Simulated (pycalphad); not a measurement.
Computed with pycalphad from the COST 507 light-alloy database (1999), at 1 atm. These are 1990s assessments: newer ones move some temperatures and phases. Amounts are mole fractions of atoms. Kinetics are ignored, which matters at the lower temperatures.

Q: Give the equilibrium state of Mg-1.784Cu (wt.%) at 637 °C.

A: HCP_A3, fraction 0.556, with 0.02 Cu wt.%; LIQUID, fraction 0.444, with 3.9 Cu wt.%.

Q: Give the equilibrium state of Mg-1.784Cu (wt.%) at 97 °C.

A: 
```
T = 370.00 K, P = 101325 Pa, N = 1 mol of atoms
G = -12485 J/mol, H = 1625 J/mol, S = 38.13 J/(mol K)  (SER reference)
chemical potentials (J/mol): Mg -12291, Cu -40394
phase             fraction      x(Mg)      x(Cu)
HCP_A3              0.9793     1.0000   8.76e-08
CUMG2               0.0207     0.6667     0.3333
```

Database names, with the compositions (at.%) that they take in these runs: CUMG2: Mg 67 Cu 33. HCP_A3 is hcp.
